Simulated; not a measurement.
## NaCuS2, from a guessed structure to a relaxed one

Starting from a made-up structure for NaCuS2, the aim is the relaxed cell, its shortest contacts and, where a second run follows, its electronic structure.

Method: DFT, PBEsol, plane-wave PAW, files of the set soft_1, scalar-relativistic, ferromagnetic start, cell and ions relaxed at zero pressure; PAW set soft_1.

**1. The starting structure**

It takes space group Cmc2_1 (No. 36, orthorhombic). Conventional cell: a = 3.330 Å, b = 13.737 Å, c = 8.372 Å, α = 90.00°, β = 90.00°, γ = 90.00°. Nearest to Cu lie 4 S at 2.17 to 2.19 Å. Nearest to S lie 2 Cu at 2.19 Å and 2 Na at 2.66 to 2.78 Å. Nearest to S lie 2 Cu at 2.17 Å and 2 Na at 2.75 Å. Na has 4 S at 2.66 to 2.78 Å nearest. Farther neighbours and most contacts between anions are not listed.

**2. Relaxation of the guess**

The guess takes its coordinates from another compound and its volume from a rule, so the cell and any free coordinates are relaxed together.

File input.yaml:

```yaml
crystal:
  lattice:
    - [1.665, -6.8685, 0.0]
    - [1.665, 6.8685, 0.0]
    - [0.0, 0.0, 8.372]
  atoms:
    - { symbol: Cu, position: [0.1456, 0.8544, 0.5176], spin: 0.6 }
    - { symbol: Cu, position: [0.8544, 0.1456, 0.0176], spin: 0.6 }
    - { symbol: S, position: [0.5575, 0.4425, 0.428] }
    - { symbol: S, position: [0.7348, 0.2652, 0.597] }
    - { symbol: S, position: [0.2652, 0.7348, 0.097] }
    - { symbol: S, position: [0.4425, 0.5575, 0.928] }
    - { symbol: Na, position: [0.6069, 0.3931, 0.1208] }
    - { symbol: Na, position: [0.3931, 0.6069, 0.6208] }
magnetization:
  spin_polarized: true
kpoints:
  mp_grid: { grid: [8, 8, 4] }
scf:
  occupations: { method: fermi_dirac, width: 0.05 }
hamiltonian:
  xc: pbesol
  pseudopotentials: { kind: paw, paw: { folder: soft_1 }, xc_functional: pbe }
relax:
  f_tol: 0.015
  max_steps: 70
  cell: {}
output:
  forces: true
  stress: true
```

On the command line:

```
> dft run input.yaml --threads 4 --pin off --max-ram 10240MiB --backend cpu --events-out ev --progress --plain --runs-dir out
```

Numbers of over 12 decimals in the logs are rounded to 6 here.

Output:

```text
basis.fft_grid_basis auto: the FFT boxes are laid along the combinations [[1, 1, 0], [0, 1, 0], [0, 0, 1]] of the cell's own vectors, 3.330, 7.067 and 8.372 Å long. The dense box has 24×48×60 points. Along the cell's own vectors, as sized, it would have 48×48×60, 2.00 times as many. Of the 4 symmetry operations that the crystal satisfies within crystal.symmetry.tolerance (time reversal apart; of a slab, those that ke [...]
Engine: dft, aarch64-unknown-linux-gnu
Pseudopotentials: kind: paw
Pseudopotential: Cu, paw, valence charge 19, recommended cutoff 420 eV (normal), soft_1/Cu.paw
Pseudopotential: S, paw, valence charge 6, recommended cutoff 420 eV (normal), soft_1/S.paw
Pseudopotential: Na, paw, valence charge 9, recommended cutoff 420 eV (normal), soft_1/Na.paw
Functional definition: PBEsol
  exchange = pbesol_x
  correlation = pbesol_c
Crystal: 8 atoms, lattice volume = 191.485 Å³
Basis set: ecut = 420 eV, 3749 PW (Γ), FFT grids on a1+a2, a2, a3, exchange–correlation on 48×96×120 points (8 copies of the dense FFT grid, shifted against one another)
Bands: 49, of which v1, the nominal top of the filled ones, is band 40 counted from 1 (39 counted from 0)
Symmetry: 4 space group operations
Space group: Cmc21 (ITA 36), of the structure as read, at distance tolerance 5.8e-5 Å
Magnetic group: BNS 36.172 (UNI 270), of the structure as read, at distance tolerance 5.8e-5 Å
k-points: 63 of 256 (time reversal used)
Non-local potential: Cu, projectors of the file, l = 0: 3, l = 1: 2, l = 2: 3, l = 3: 1
Non-local potential: S, projectors of the file, l = 0: 2, l = 1: 2, l = 2: 1
Non-local potential: Na, projectors of the file, l = 0: 3, l = 1: 2, l = 2: 1
PAW form: soft (Blöchl's): semilocal exchange-correlation on the pseudo side does not see the compensation charge
PAW frozen core: Cu, regenerated for the run's functional, and the local potential with it (the file was generated under x = pbe(κ = 0.804, μ = 0.219515), c = pbe(β = 0.066725))
PAW frozen core: S, regenerated for the run's functional, and the local potential with it (the file was generated under x = pbe(κ = 0.804, μ = 0.219515), c = pbe(β = 0.066725))
PAW frozen core: Na, regenerated for the run's functional, and the local potential with it (the file was generated under x = pbe(κ = 0.804, μ = 0.219515), c = pbe(β = 0.066725))
PAW one-centre angular grid: Cu, 590 points (default); XC on 64 Gauss nodes
PAW one-centre angular grid: S, 110 points (default); XC on 64 Gauss nodes
PAW one-centre angular grid: Na, 110 points (default); XC on 64 Gauss nodes
Initial density: superposition of atomic densities (chi_scale 0.1, normalization cell, long waves kept (reshape's long-wave potential 0.06 eV rms))
Starting moments: Σ|m| = 1.2 μB on 2 of 8 sites
Initial wavefunctions: pseudopotential atomic-orbital guess
Functional: x = pbesol(κ = 0.804, μ = 0.123457), c = pbesol(β = 0.046)
SCF iter   1: F=—  HF=-19676.410128 eV  |F-HF|=—  |Δ(HF+E_count)|=         —  Δρ=9.73e-2 (↑9.73e-2 ↓5.14e-2)  dr2=3.25e1  dr2_m=1.17e0  M=0.002 μB ∫|m|=0.392 μB  β_m=0.30  ethr=3.10e-3  ⟨swp⟩=7.6  Hψ=25718  notcnv=0  defer=41
preconditioner: auto → Resta (q_TF=auto, 2.359 Å⁻¹)  ε∞=6.4  [insulator: Δε(μ)=0.443 eV  Ē_g=8.010 eV  σ=0.050 eV  W_gap=0.96  n_scr=38 (ndim 8)  ℏωp=18.6 eV  f_vac=0.129  D(μ)=0.04/eV (n_scr^D=0)  ε∞_Penn≈6.4]
spin=Collinear: Resta preconditioning applied to the charge; magnetization (m = ρ↑ − ρ↓) channel mixes plain (no charge-response kernel on spin).
SCF iter   2: F=—  HF=-19673.796434 eV  |F-HF|=—  |Δ(HF+E_count)|=    2.61e0  Δρ=5.16e-2 (↑1.79e-2 ↓5.16e-2)  dr2=4.49e0  dr2_m=7.89e-1  M=0.001 μB ∫|m|=0.188 μB  β_m=0.30  ethr=3.10e-3  ⟨swp⟩=3.9  Hψ=16457  notcnv=0  defer=304
SCF iter   3: F=—  HF=-19672.490391 eV  |F-HF|=—  |Δ(HF+E_count)|=    1.31e0  Δρ=2.44e-2 (↑2.44e-2 ↓1.48e-2)  dr2=1.60e0  dr2_m=3.84e-1  M=0.000 μB ∫|m|=0.193 μB  β_m=0.30  ethr=3.10e-3  ⟨swp⟩=2.4  Hψ=12943  notcnv=0  defer=298
SCF iter   4: F=—  HF=-19672.025676 eV  |F-HF|=—  |Δ(HF+E_count)|=   4.65e-1  Δρ=1.37e-2 (↑1.37e-2 ↓1.01e-2)  dr2=1.37e-1  dr2_m=2.18e-1  M=0.000 μB ∫|m|=0.144 μB  β_m=0.30  ethr=2.00e-3  ⟨swp⟩=3.0  Hψ=12502  notcnv=0  defer=310
SCF iter   5: F=—  HF=-19672.040927 eV  |F-HF|=—  |Δ(HF+E_count)|=   1.53e-2  Δρ=1.64e-2 (↑2.70e-3 ↓1.64e-2)  dr2=3.53e-1  dr2_m=1.26e-1  M=0.000 μB ∫|m|=0.104 μB  β_m=0.30  ethr=1.72e-4  ⟨swp⟩=3.2  Hψ=12280  notcnv=0  defer=306
SCF iter   6: F=—  HF=-19672.009779 eV  |F-HF|=—  |Δ(HF+E_count)|=   3.11e-2  Δρ=8.04e-3 (↑4.72e-3 ↓8.04e-3)  dr2=3.15e-2  dr2_m=6.89e-2  M=0.000 μB ∫|m|=0.084 μB  β_m=0.30  ethr=1.72e-4  ⟨swp⟩=2.5  Hψ=10484  notcnv=0  defer=306
SCF iter   7: F=—  HF=-19672.010287 eV  |F-HF|=—  |Δ(HF+E_count)|=   5.08e-4  Δρ=6.12e-3 (↑6.12e-3 ↓3.33e-3)  dr2=1.15e-2  dr2_m=3.84e-2  M=0.000 μB ∫|m|=0.068 μB  β_m=0.30  ethr=3.93e-5  ⟨swp⟩=2.2  Hψ=9331  notcnv=0  defer=306
Mixer restart at iter 7: flushing history
spin-set hold released at iteration 7 (site moments contracting): the magnetisation degrees of freedom join the quasi-Newton model from the next iteration; the mixer history was flushed
SCF iter   8: F=—  HF=-19672.012837 eV  |F-HF|=—  |Δ(HF+E_count)|=   2.55e-3  Δρ=3.68e-3 (↑3.68e-3 ↓3.39e-3)  dr2=1.28e-3  dr2_m=2.18e-2  M=0.000 μB ∫|m|=0.053 μB  β_m=0.63  ethr=1.43e-5  ⟨swp⟩=2.1  Hψ=7775  notcnv=0  defer=306
SCF iter   9: F=—  HF=-19672.032594 eV  |F-HF|=—  |Δ(HF+E_count)|=   1.98e-2  Δρ=5.33e-3 (↑5.33e-3 ↓3.57e-3)  dr2=9.51e-2  dr2_m=1.37e-3  M=0.000 μB ∫|m|=0.018 μB  β_m=0.35  ethr=1.60e-6  ⟨swp⟩=3.0  Hψ=13799  notcnv=0  defer=306  recentre
SCF iter  10: F=—  HF=-19672.016642 eV  |F-HF|=—  |Δ(HF+E_count)|=   1.60e-2  Δρ=8.31e-4 (↑8.31e-4 ↓8.22e-4)  dr2=2.79e-4  dr2_m=1.18e-3  M=0.000 μB ∫|m|=0.016 μB  β_m=0.65  ethr=1.60e-6  ⟨swp⟩=3.0  Hψ=14583  notcnv=0  defer=306
SCF iter  11: F=—  HF=-19672.017123 eV  |F-HF|=—  |Δ(HF+E_count)|=   4.81e-4  Δρ=1.70e-4 (↑8.30e-5 ↓1.70e-4)  dr2=1.40e-4  dr2_m=6.32e-6  M=0.000 μB ∫|m|=0.003 μB  β_m=0.83  ethr=3.48e-7  ⟨swp⟩=2.0  Hψ=8676  notcnv=0  defer=304
SCF iter  12: F=—  HF=-19672.017236 eV  |F-HF|=—  |Δ(HF+E_count)|=   1.13e-4  Δρ=4.68e-5 (↑4.44e-5 ↓4.68e-5)  dr2=2.65e-5  dr2_m=2.07e-8  M=0.000 μB ∫|m|=0.000 μB  β_m=0.90  ethr=1.75e-7  ⟨swp⟩=2.0  Hψ=8335  notcnv=0  defer=304
SCF iter  13: F=—  HF=-19672.017318 eV  |F-HF|=—  |Δ(HF+E_count)|=   8.15e-5  Δρ=3.90e-5 (↑2.45e-5 ↓3.90e-5)  dr2=7.78e-6  dr2_m=1.11e-7  M=-0.000 μB ∫|m|=0.000 μB  β_m=0.95  ethr=3.31e-8  ⟨swp⟩=2.0  Hψ=8346  notcnv=0  defer=304
[...]
relax step   7: F+E_penalty+E_count = -19672.70574134 eV  Δ(F+E_penalty+E_count) = -1.004e-2 eV  max|allowed force component| = 2.332e-2 eV/Å  Δτ_max = 0.0264 Å  P = -0.081 GPa  Ω = 164.451 Å³  energy of the carried Pulay correction = +4.668e-3 eV  (8 SCF iters, dr2 threshold 6.12e-7 eV, accepted)
[...]
relax step   8: F+E_penalty+E_count = -19672.70618613 eV  Δ(F+E_penalty+E_count) = -4.448e-4 eV  max|allowed force component| = 3.685e-3 eV/Å  Δτ_max = 0.0102 Å  P = -0.005 GPa  Ω = 164.201 Å³  energy of the carried Pulay correction = +4.714e-3 eV  (8 SCF iters, dr2 threshold 4.30e-8 eV, accepted)
Basis set: ecut = 420 eV, 3213 PW (Γ), FFT grids on a1+a2, a2, a3, exchange–correlation on 48×96×96 points (8 copies of the dense FFT grid, shifted against one another)
Initial wavefunctions: pseudopotential atomic-orbital guess (no wavefunctions were taken with the density)
iter 1 solved again at ethr=1.15e-6 eV; its pass at ethr=3.10e-3 eV (dr2=9.19e-4 eV) is discarded
SCF iter   1: F=—  HF=-19672.702939 eV  |F-HF|=—  |Δ(HF+E_count)|=         —  Δρ=1.07e-4 (↑1.07e-4 ↓1.07e-4)  dr2=4.14e-6  dr2_m=2.68e-12  M=-0.000 μB ∫|m|=0.000 μB  β_m=0.30  ethr=1.15e-6  ⟨swp⟩=3.5  Hψ=43199  notcnv=0
preconditioner: auto → Resta (q_TF=auto, 2.420 Å⁻¹)  ε∞=4.1  [insulator: Δε(μ)=0.773 eV  Ē_g=12.709 eV  σ=0.050 eV  W_gap=1.00  n_scr=36 (ndim 8)  ℏωp=22.4 eV  f_vac=0.091  D(μ)=0.00/eV (n_scr^D=0)  ε∞_Penn≈4.1]
spin=Collinear: Resta preconditioning applied to the charge; magnetization (m = ρ↑ − ρ↓) channel mixes plain (no charge-response kernel on spin).
SCF iter   2: F=—  HF=-19672.703194 eV  |F-HF|=—  |Δ(HF+E_count)|=   2.55e-4  Δρ=1.06e-4 (↑1.06e-4 ↓1.06e-4)  dr2=2.54e-5  dr2_m=8.36e-13  M=-0.000 μB ∫|m|=0.000 μB  β_m=0.51  ethr=5.18e-9  ⟨swp⟩=2.8  Hψ=11871  notcnv=0
SCF iter   3: F=—  HF=-19672.703375 eV  |F-HF|=—  |Δ(HF+E_count)|=   1.82e-4  Δρ=4.24e-5 (↑4.24e-5 ↓4.24e-5)  dr2=1.63e-6  dr2_m=2.25e-13  M=-0.000 μB ∫|m|=0.000 μB  β_m=0.63  ethr=5.18e-9  ⟨swp⟩=2.0  Hψ=11214  notcnv=0
SCF iter   4: F=—  HF=-19672.703434 eV  |F-HF|=—  |Δ(HF+E_count)|=   5.88e-5  Δρ=7.54e-6 (↑7.53e-6 ↓7.54e-6)  dr2=1.70e-7  dr2_m=8.62e-14  M=0.000 μB ∫|m|=0.000 μB  β_m=0.68  ethr=2.04e-9  ⟨swp⟩=2.0  Hψ=11214  notcnv=0
SCF iter   5: F=—  HF=-19672.703434 eV  |F-HF|=—  |Δ(HF+E_count)|=   1.25e-8  Δρ=2.45e-6 (↑2.44e-6 ↓2.45e-6)  dr2=1.07e-8  dr2_m=1.01e-14  M=0.000 μB ∫|m|=0.000 μB  β_m=0.84  ethr=2.13e-10  ⟨swp⟩=2.0  Hψ=8440  notcnv=0
SCF iter   6: F=—  HF=-19672.703434 eV  |F-HF|=—  |Δ(HF+E_count)|=   8.25e-8  Δρ=6.48e-7 (↑6.48e-7 ↓6.47e-7)  dr2=2.31e-9  dr2_m=3.57e-16  M=-0.000 μB ∫|m|=0.000 μB  β_m=0.80  ethr=1.34e-11  ⟨swp⟩=2.0  Hψ=9098  notcnv=0
SCF iter   7: F=—  HF=-19672.703457 eV  |F-HF|=—  |Δ(HF+E_count)|=   2.25e-5  Δρ=3.91e-7 (↑3.91e-7 ↓3.91e-7)  dr2=1.23e-9  dr2_m=7.22e-17  M=-0.000 μB ∫|m|=0.000 μB  β_m=0.76  ethr=2.88e-12  ⟨swp⟩=3.0  Hψ=10894  notcnv=0
SCF iter   8: F=—  HF=-19672.703457 eV  |F-HF|=—  |Δ(HF+E_count)|=   1.54e-9  Δρ=2.53e-7 (↑2.53e-7 ↓2.53e-7)  dr2=6.39e-10  dr2_m=4.23e-17  M=-0.000 μB ∫|m|=0.000 μB  β_m=0.88  ethr=1.54e-12  ⟨swp⟩=1.7  Hψ=6590  notcnv=0
SCF iter   9: F=-19672.703457 eV  HF=-19672.703457 eV  |F-HF|=2.55e-11  |Δ(HF+E_count)|=   1.04e-9  Δρ=5.56e-8 (↑5.56e-8 ↓5.56e-8)  dr2=2.36e-11  dr2_m=7.81e-18  M=-0.000 μB ∫|m|=0.000 μB  ethr=1.00e-12  ⟨swp⟩=3.0  Hψ=24179  notcnv=0
the starting moments were not kept: the SCF closed with an absolute magnetisation of 1.8e-9 μB, where they sum to 1.2 μB in size (2 sites). That is at most 0.1 of that sum. Measured as dr2_m measures the in/out step, that magnetisation stands 2.8e-19 eV from none, at or under the dr2_threshold of 8.0e-11 eV: it is no larger than a step whose dr2_m would equal this threshold.
SCF 9 converged in 9 iterations: F = -19672.703457 eV  dr2 = 2.36e-11
relax step   9: F+E_penalty+E_count = -19672.70345671 eV  Δ(F+E_penalty+E_count) = +2.729e-3 eV  max|allowed force component| = 3.764e-3 eV/Å  Δτ_max = 0.0000 Å  P = -0.013 GPa  Ω = 164.201 Å³  stress off target by 2.45e-2 GPa  SCF on the basis re-selected at this cell (its energy is not comparable with the rows above)  (9 SCF iters)
basis re-selected at this cell: Δ(F+E_penalty+E_count) = +2.729e-3 eV, ΔP = -0.008 GPa vs the last step (what re-selecting the basis moved, of the pressure what is left beyond the Pulay correction that the steps carried, after the strain that the cell walked since its last selection, with what the two solves' SCF thresholds leave and, on support functions, any second-order correction that the steps lacked; it is no measure of the basis error at this ecutwfc). The dense FFT grid was sized anew with the basis: this SCF ran on 24×48×48 points, the steps before it on 24×48×60, so part of this shift can come from that change (see relax.cell in the input reference). [rest of the remark cut]
SCF converged after 9 iterations
Magnetization: -0.0000 μB (40.0000 up, 40.0000 down)
Absolute magnetization: 0.0000 μB (∫|ρ↑−ρ↓|, with the PAW one-centre terms)
Spin contamination: 0.0000 ħ² per cell (⟨S²⟩ above its minimum at these occupations)
Per-site moments (μB) at R_I (Å): [(-3.0760520757402314e-11, 0.906055), (-3.076053449316973e-11, 0.906055), (-6.286072829494493e-11, 0.906055), (1.6821379873898836e-10, 0.909145), (1.6821372840046627e-10, 0.909145), (-6.28609958766168e-11, 0.906055), (-1.5498756360840928e-11, 1.149983), (-1.5498933398752366e-11, 1.149983)]
Free energy (F): -19672.703457 eV
Harris-Foulkes:  -19672.703457 eV  (|F-HF|=2.55e-11)
Internal energy: -19672.703419 eV  (E = F + TS)
E sigma→0 (E₀):  -19672.703438 eV
Entropy (-TS):   -0.000037 eV (-0.005 meV/atom)
Fermi energy:    5.238771 eV
--- Per-component energies (eV) ---
  E_band       = -1574.716502
  E_kinetic    = 1171.873505
  E_local      = -17019.888364  (includes V_loc(G=0)·N_el)
  E_nonlocal   = 2466.285207
  E_hartree    = 7051.422621
  E_xc         = -562.111335
  E_vxc        = -602.332266  (∫ρ·V_xc dr)
  E_paw        = -6482.521485  (= ΣΔE_a)
  E_vpaw       = -1693.501764  (= ΣTr[D̂ρ^β])
  E_aug_tail   = 0.001992  (compensation charges beyond the density's cutoff)
  E_ewald      = -6298.535150
  E_core_change = 0.769590  (= ΣΔE_core)
  E_smearing   = -0.000037  (= −TS)
  E_closure    = 0.000000  (closes the sum)
  Σ components = -19672.703457   (vs F -19672.703457, Δ=0.00e0)
--- Forces (eV/Å), atoms counted from 1 ---
  atom   1  Cu     0.00000000     0.00376423    -0.00012457
  atom   2  Cu     0.00000000    -0.00376423    -0.00012457
  atom   3  S      0.00000000    -0.00218962     0.00012174
  atom   4  S      0.00000000    -0.00002313    -0.00041146
  atom   5  S      0.00000000     0.00002313    -0.00041146
  atom   6  S      0.00000000     0.00218962     0.00012174
  atom   7  Na     0.00000000    -0.00070153     0.00041254
  atom   8  Na     0.00000000     0.00070153     0.00041254
  max |Σ_I F_I| component: 3.52e-6 eV/Å
--- Stress (GPa, compression-positive) ---
       -0.004983       0.000000       0.000000
        0.000000      -0.008328       0.000000
        0.000000       0.000000      -0.024528
  P = ⅓ Tr σ = -0.0126 GPa (-0.126 kbar)
--- Relaxed structure (8 steps of the walk, 8 accepted, 1 SCFs on fresh bases) ---
  F+E_penalty+E_count = -19672.70345671 eV   max|allowed force component| = 3.764e-3 eV/Å   (the final SCF, on the basis selected at the relaxed cell)
  cell:  # Å, volume = 164.2006 Å³
    - [1.672999, -6.851978, 0.0]
    - [1.672999, 6.851978, 0.0]
    - [0.0, 0.0, 7.161978]
  atoms:
    - { symbol: Cu, position: [0.133383, 0.866617, 0.539020] }
    - { symbol: Cu, position: [0.866617, 0.133383, 0.039020] }
    - { symbol: S, position: [0.556888, 0.443112, 0.404602] }
    - { symbol: S, position: [0.709547, 0.290453, 0.676481] }
    - { symbol: S, position: [0.290453, 0.709547, 0.176481] }
    - { symbol: S, position: [0.443112, 0.556888, 0.904602] }
    - { symbol: Na, position: [0.633193, 0.366807, 0.043296] }
    - { symbol: Na, position: [0.366807, 0.633193, 0.543296] }
```

Wall time 3.1 min (4 threads of Arm Neoverse V2, shared host); peak memory 0.98 GiB; 12 min of CPU time.

Relaxation path:

| step | energy less that of the first step (eV) | largest force component (eV/Å) | pressure (GPa) | volume (Å³) |
| --- | --- | --- | --- | --- |
| 1 | 0.0000 | 0.3661 | 0.80 | 191.49 |
| 2 | -0.1073 | 0.3085 | 0.19 | 190.78 |
| 3 | -0.2462 | 0.1721 | -0.63 | 187.87 |
| 4 | -0.4060 | 0.2110 | -0.99 | 180.76 |
| 5 | -0.5470 | 0.2508 | -1.64 | 174.77 |
| 6 | -0.6784 | 0.0694 | 0.16 | 165.01 |
| 7 | -0.6884 | 0.0233 | -0.08 | 164.45 |
| 8 | -0.6889 | 0.0037 | 0.00 | 164.20 |
| 9* | -0.6861 | 0.0038 | -0.01 | 164.20 |

Relaxation steps marked * repeat the geometry before them on a plane-wave basis chosen anew for their cell, so energy and pressure can jump there.

The run keeps the 4 symmetry operations that it works with, so distortions that break them were not tested.

| cell as run | before | after | change |
| --- | --- | --- | --- |
| a (Å) | 7.067 | 7.053 | -0.2 % |
| b (Å) | 7.067 | 7.053 | -0.2 % |
| c (Å) | 8.372 | 7.162 | -14.5 % |
| γ (°) | 152.75 | 152.56 | -0.1 % |
| volume (Å³/atom) | 23.94 | 20.53 | -14.2 % |

The atoms that moved most (Å, as changes of fractional coordinates times the final cell):

| atom | dx | dy | dz | length |
| --- | --- | --- | --- | --- |
| S4 | 0.000 | 0.346 | 0.569 | 0.666 |
| S5 | 0.000 | -0.346 | 0.569 | 0.666 |
| Na8 | 0.000 | 0.360 | -0.555 | 0.662 |
| Na7 | 0.000 | -0.360 | -0.555 | 0.662 |
| Cu2 | 0.000 | -0.167 | 0.153 | 0.227 |
| Cu1 | 0.000 | 0.167 | 0.153 | 0.227 |
| S3 | 0.000 | 0.008 | -0.168 | 0.168 |
| S6 | 0.000 | -0.008 | -0.168 | 0.168 |

The relaxed structure:

```xyz
8
Lattice="1.6730 -6.8520 0.0000 1.6730 6.8520 0.0000 0.0000 0.0000 7.1620" Properties=species:S:1:pos:R:3 pbc="T T T"
Cu    1.6730    5.0241    3.8605
Cu    1.6730   -5.0241    0.2795
S     1.6730   -0.7796    2.8978
S     1.6730   -2.8716    4.8449
S     1.6730    2.8716    1.2640
S     1.6730    0.7796    6.4787
Na    1.6730   -1.8253    0.3101
Na    1.6730    1.8253    3.8911
```

This step gave:

```
free energy         : -19672.7035 eV
Fermi energy        : 5.239 eV
gap by band count   : 0.7732 eV
electrons           : 80
symmetry operations : 4
pressure            : -0.01261 GPa
```

Shortest distances by pair of elements, guess and relaxed (not always the same contact):

| pair | guess (Å) | relaxed (Å) |
| --- | --- | --- |
| Cu–S | 2.172 | 2.196 |
| Na–S | 2.660 | 2.788 |
| S–S | 2.817 | 2.858 |
| Cu–Na | 3.508 | 3.199 |
| Cu–Cu | 3.330 | 3.346 |

The relaxation ends with a largest force component of 0.0038 eV/Å and a pressure of -0.01 GPa. No moment survives the cycle: this start ends non-magnetic.

**3. What came out**

| Property | Result |
| --- | --- |
| space group, relaxed | Cmc2_1 |
| conventional cell | a = 3.346, b = 13.704, c = 7.162 Å; α = 90.0°, β = 90.0°, γ = 90.0° |
| volume per atom | 20.53 Å³ (guess 23.94) |
| total moment | 0.00 μB in the cell of 8 atoms |

**Reading.** NaCuS2 relaxes to Cmc2_1 with a = 3.346, b = 13.704 and c = 7.162 Å. The guessed volume was 17 % too large. The space group Cmc2_1 was held in the relaxation, so the end point is a stationary structure within it and may be a saddle against distortions or other arrangements. The moments died out from this one start and weren't seeded again at the relaxed cell. Mesh and cutoff weren't tested. A vector of the cell changed its length by 14 %, more than the volume shows. No dispersion term is used, so weakly bound directions may come out too long. Nothing here tests whether the compound is stable against decomposition.

[Logs are printed without paths, hosts, clocks, repeated set-up lines and the standing remarks that a program may print on its own settings, such as how far it seeks lower states.]

[Hosts, paths, dates, database ids (printed as entryN), source tags and the programs' standing remarks are cut or masked in the printed files.]
